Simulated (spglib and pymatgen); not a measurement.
**TbVO4: a form to analyse**

Space group I4₁/amd, origin choice 1 (No. 141); a = 7.160 Å, b = 7.160 Å, c = 6.307 Å, α = 90.00°, β = 90.00°, γ = 90.00°

```tsv
atom	site	symmetry	x	y	z
Tb	4b	-4m2	0.0000	0.0000	0.5000
V	4a	-4m2	0.0000	0.0000	0.0000
O	16h	.m.	0.1840	0.0000	0.1743
```

**Question.** With the formal charges Tb +3, V +5, O -2, give the electrostatic site potentials and the Ewald energy per formula unit.

**Answer.** Ewald energy -284.32 eV per TbVO4 (-27433 kJ/mol). Potentials: Tb (4b) -32.05 V, V (4a) -52.89 V, O (16h) 26.01 V (zero of potential: the cell average). This is the point-charge term alone, without repulsion, polarisation or covalency.

The structure is the DFT-relaxed one (GGA, GGA+U or r2SCAN) of Materials Project entry mp-19121. By spglib and pymatgen, symprec 0.01 Å.
